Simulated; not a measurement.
# Screening in Si3N4 (I-43d), part 2 of 2

Wanted: ε∞ of Si3N4 (I-43d) from perturbation theory, a sum over states and the RPA step of G0W0, with cost.

Linear response on LDA, plane waves, PAW. Known limits of the many-body steps: not at the basis limit.

So far. Step 2 (Response to a homogeneous field): One over ε∞ averages 0.21, somewhat under the quarter of exact exchange in PBE0. Step 3 (Independent-particle spectrum): The sum gives ε∞ = 4.94 without local fields.

**3. Independent-particle spectrum (continued)**

Level of this step: independent-particle optics on LDA, plane waves, PAW.

Independent particles, no local fields, Gaussian width 0.2 eV. ε₁, xx=yy=zz against photon energy:

```
photon energy (eV)  ε₁, xx=yy=zz
               0.0          4.90
               0.5          4.91
               1.0          4.95
               1.5          5.02
               2.0          5.12
               2.5          5.25
               3.0          5.44
               3.5          5.70
               4.0          6.13
               4.5          6.59
               5.0          7.23
               5.5          8.09
               6.0          9.34
               6.5          8.20
               7.0          7.10
               7.5          4.91
               8.0          6.66
               8.5          6.27
               9.0          4.58
               9.5          3.34
              10.0         0.691
              10.5         0.483
              11.0        -0.900
              11.5        -0.873
              12.0        -0.988
              12.5        -0.824
              13.0        -0.588
              13.5        -0.443
              14.0         0.298
              14.5         -1.73
              15.0         -1.70
              15.5         -1.82
              16.0         -1.50
              16.5         -1.44
              17.0         -1.18
              17.5         -1.21
              18.0         -1.36
              18.5         -1.21
              19.0        -0.986
              19.5        -0.813
              20.0        -0.637
              20.5        -0.504
              21.0        -0.452
              21.5        -0.387
              22.0        -0.274
              22.5        -0.200
              23.0        -0.115
              23.5       -0.0106
              24.0        0.0202
              24.5        0.0536
              25.0        0.0958
```

**4. RPA screening from the G0W0 run**

Now the one-shot GW correction: screening in the RPA, then the self-energy of the levels asked for.

This step: G0W0 on LDA, plane waves, PAW.

The input, input.yaml:

```yaml
crystal:
  lattice:
    - [-3.23735, 3.23735, 3.23735]
    - [3.23735, -3.23735, 3.23735]
    - [3.23735, 3.23735, -3.23735]
  atoms:
    - { symbol: Si, position: [0.25, 0.125, 0.875] }
    - { symbol: Si, position: [0.875, 0.25, 0.125] }
    - { symbol: Si, position: [0.75, 0.375, 0.625] }
    - { symbol: Si, position: [0.625, 0.75, 0.375] }
    - { symbol: Si, position: [0.125, 0.875, 0.25] }
    - { symbol: Si, position: [0.375, 0.625, 0.75] }
    - { symbol: "N", position: [0.5628, 0.5628, 0.5628] }
    - { symbol: "N", position: [0.4372, 0.5, 0.0] }
    - { symbol: "N", position: [0.5, 0.0, 0.9372] }
    - { symbol: "N", position: [0.0, 0.4372, 0.5] }
    - { symbol: "N", position: [0.9372, 0.5, 0.0] }
    - { symbol: "N", position: [0.0628, 0.0628, 0.0628] }
    - { symbol: "N", position: [0.0, 0.9372, 0.5] }
    - { symbol: "N", position: [0.5, 0.0, 0.4372] }
kpoints:
  mp_grid: { grid: [4, 4, 4] }
hamiltonian:
  xc: lda
scf:
  occupations: { method: fixed }
gw:
  n_empty_bands: 623
  ecut_chi: 160.0
  qp_bands: [v4, c4]
  qp_kpoints: band_edges
  screening: { model: contour_deformation }
```

On the command line:

```
dft run input.yaml --threads 3 --pin off --max-ram 92160MiB --backend cuda --events-out ev --progress --plain --runs-dir out --devices 1 --max-vram 13GiB
```

Numbers of over 12 decimals in the logs are rounded to 6 here.

Output:

```text
GPUs: using 1 of 1 available (devices: 1).
[...]
GPU FFT provider: cuFFT
GPU libraries: cuBLAS 13.8.2, cuFFT 12.4.0, cuSOLVER 12.3.4
Crystal: 14 atoms, lattice volume = 135.715 Å³
Basis set: ecut = 420 eV, 2659 PW (Γ)
Bands: 46, of which v1, the nominal top of the filled ones, is band 32 counted from 1 (31 counted from 0)
Symmetry: 24 space group operations
[...]
k-points: 8 of 64 (time reversal used)
[...]
0    36     13.6164    -8.8396    -4.5321   -14.3851  0.8211    14.6369    14.6299  root
[...]
7    33     14.2965    -6.8548    -4.7311   -12.5598  0.8257    15.2775    15.2704  root
     7    34     14.2965    -6.8548    -4.7311   -12.5598  0.8257    15.2775    15.2704  root
     7    35     14.2965    -6.8548    -4.7311   -12.5598  0.8257    15.2775    15.2704  root
     7    36     14.2965    -6.8548    -4.7311   -12.5598  0.8257    15.2775    15.2704  root
[key lines of the parts left out:]
SCF converged after 6 iterations
Free energy (F): -6659.503748 eV
Fermi energy:    9.041826 eV
```

Run time: 41 s. Hardware: 1 × NVIDIA H100 80GB HBM3 (shared by 6 runs) with 3 threads of AMD EPYC 7R13 (Zen 3), shared host; peak memory 2 GiB.

This step gave:

| Quantity | Value |
| --- | --- |
| bands summed | 655 |
| RPA ε∞ on this mesh (eigenvalues) | 4.532, 4.532, 4.532 |
| plane waves in the screening matrix | 627 |
| G0W0 gap on the mesh | 5.598 eV |
| k of the valence top | 0, 0, -0.5 |
| k of the conduction bottom | 0.25, 0.25, -0.25 |
| starting gap on the mesh | 3.949 eV |
| least direct G0W0 gap on the computed points | 5.832 eV |

The gap on the mesh goes from 3.95 eV to 5.60 eV, a correction of +1.65 eV. Between the two edge states, bare exchange in place of the xc potential would open the gap by 9.22 eV, and correlation takes back 7.57 eV.

Mean over the mesh in bins of 0.25 1/Å. Table of static inverse dielectric function, diagonal by length of q+G:

```
length of q+G (Å⁻¹)  static inverse dielectric function, diagonal
               0.34                                         0.241
               0.57                                         0.272
               0.76                                         0.305
               1.25                                         0.411
               1.50                                         0.467
               1.75                                         0.520
               2.01                                         0.575
               2.26                                         0.625
               2.76                                         0.715
               3.00                                         0.753
               3.23                                         0.783
               3.49                                         0.812
               3.75                                         0.838
               4.00                                         0.859
               4.50                                         0.896
               4.75                                         0.912
               5.01                                         0.926
               5.26                                         0.939
               5.50                                         0.950
               6.00                                         0.967
               6.25                                         0.974
               6.43                                         0.978
```

**5. The values together**

Times are wall times on 1 × NVIDIA H100 80GB HBM3 (shared by 6 runs) with 3 threads of AMD EPYC 7R13 (Zen 3), shared host, good to a factor of about two.

```
                                          method   mesh  ε∞, low  middle  high  mean  time
perturbation theory (local fields and xc kernel)  6×6×6     4.72    4.72  4.72  4.72  26 s
               sum over states (no local fields)  6×6×6     4.94    4.94  4.94  4.94  37 s
           RPA with local fields, on the GW mesh  4×4×4     4.53    4.53  4.53  4.53  41 s
```

**6. What came out**

- perturbation theory (local fields and xc kernel): 4.72, 4.72, 4.72
- sum over states (no local fields): 4.94, 4.94, 4.94
- RPA with local fields, on the GW mesh: 4.53, 4.53, 4.53

What this shows: Mean Born effective charge: Si1 3.42, N7 -2.57 e. The most distinct maxima of the ε₂, xx=yy=zz lie at 7.2, 9.7 and 14.3 eV, the highest at 9.7 eV. The loss function, xx=yy=zz has its highest peak at 23.4 eV. The sum without local fields gives 4.94 in the mean against 4.72 by perturbation theory; local fields lower ε∞ and the xc kernel gives part of it back, though the sum also carries the error of its own mesh. The RPA values on the 4×4×4 mesh average 0.96 times those of perturbation theory (means 4.53 and 4.72). Without the xc kernel RPA should lie a little lower, as the mean does. LDA usually puts the gap too low, which tends to raise ε∞. Ions are clamped, so the lattice part of the static constant is not in these numbers.

[Paths, hosts, dates, memory and timing lines, banners, echoed tables and standing remarks are left out of the program output.]

[Logs are printed without paths, hosts, clocks, repeated set-up lines and the standing remarks that a program may print on its own settings, such as how far it seeks lower states.]

[Runs of the session that timed out or met a known fault of the program may be left out.]

[Cells called generated may have been cut or substituted from an entry of the Crystallography Open Database or the Materials Project.]

[Hosts, paths, dates, database ids (printed as entryN), source tags and the programs' standing remarks are cut or masked in the printed files.]
